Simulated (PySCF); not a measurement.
Gas-phase reaction: 2 AlCl3.NH3 ⇌ 2 AlCl + H2 + 4 HCl + 2 N

Method: PySCF energies plus ideal-gas RRHO corrections (1 bar). † marks an energy on the PBE0/def2-TZVP geometry and frequencies; other levels use their own. MP2 freezes the core. 6-31G* has spherical d functions here. Open shells (unrestricted): N (multiplicity 4); the rest are closed-shell singlets. B3LYP is the form with VWN-RPA correlation. Adducts (AlCl3.NH3) have no counterpoise correction, and HF, PBE, BLYP, B3LYP and PBE0 lack dispersion. MP2 isn't extrapolated to the basis-set limit.

```tsv
level	ΔH°(298 K), kJ
B3LYP/def2-TZVP†	1969
BLYP/def2-TZVP†	(withheld)
HF/6-31G*	1510
M06-2X/def2-TZVP†	2063
MP2/def2-SVP†	(withheld)
PBE/def2-SVP	2133
PBE0/def2-QZVP†	2052
PBE0/def2-TZVP	(withheld)
r2SCAN/def2-TZVP†	2085
LDA/def2-TZVP†	2347
ωB97M-V/def2-TZVP†	(withheld)
```

### Question
Fill in the missing entries.

### Answer

- BLYP/def2-TZVP†, ΔH°(298 K), kJ: 1925
- MP2/def2-SVP†, ΔH°(298 K), kJ: 2025
- PBE0/def2-TZVP, ΔH°(298 K), kJ: 2051
- ωB97M-V/def2-TZVP†, ΔH°(298 K), kJ: 2052
